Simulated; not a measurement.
# Convergence test for a (100) slab of SrZrO3 (parent structure as set up here; 10 atoms in the cell)

```xyz
10
Lattice="4.0374 0.0000 0.0000 0.0000 4.0374 0.0000 0.0000 0.0000 20.0561" Properties=species:S:1:pos:R:3 pbc="T T T"
Sr     0.0000     0.0000     9.0187
Sr     0.0000     0.0000    13.0561
Zr     2.0187     2.0187     7.0000
Zr     2.0187     2.0187    11.0374
O      2.0187     2.0187     9.0187
O      2.0187     0.0000     7.0000
O      0.0000     2.0187     7.0000
O      2.0187     2.0187    13.0561
O      2.0187     0.0000    11.0374
O      0.0000     2.0187    11.0374
```

Level of theory: PBE (plane waves, PAW).

The starting cell was generated: these elements placed on a structure prototype, without a prior relaxation; it need not be a known phase or ordering of this composition. The slab is cut from that crystal, and its faces are unrelaxed. Spin polarisation is off, though cut faces can carry moments; a gap of a slab can lie between surface states. The two faces of this cut differ, and no dipole correction was used. In the base run, forces exceed 1 eV/Å.

Held fixed: basis.ecutwfc = 30.9 Ry; kpoints.mp_grid.grid = 7 7 1; hamiltonian.xc = pbe; hamiltonian.pseudopotentials = {kind: paw} (the program's default PAW files); scf.occupations.method = fermi_dirac; scf.occupations.width = 0.0073 Ry.

ΔF is the free energy per atom less that of the last row (16).

```csv
basis.ecutrho_ratio,ΔF (meV/atom),largest force (eV/Å),gap on the mesh (eV)
2,-4.2,2.231,1.519
3,0.09,2.230,1.576
4,0.01,2.230,1.574
5,0.01,2.230,1.574
6,0.00,2.230,1.574
8,0.00,2.230,1.574
10,0.00,2.230,1.574
12,0.00,2.230,1.574
16,0.00,2.230,1.574
```

Gap on the mesh within 0.05 eV of the last row: from basis.ecutrho_ratio = 3 on; the one before it is off by 0.055 eV. The value it settles on is 1.57 eV at this level of theory and with the other settings as held.

Largest force within 0.01 eV/Å of the last row: from basis.ecutrho_ratio = 2 on, the coarsest one. The value it settles on is 2.230 eV/Å at this level of theory and with the other settings as held.

The gap is read on the k-point mesh of the run and can differ from the gap over the whole zone at this level.

Keys are those of the program.
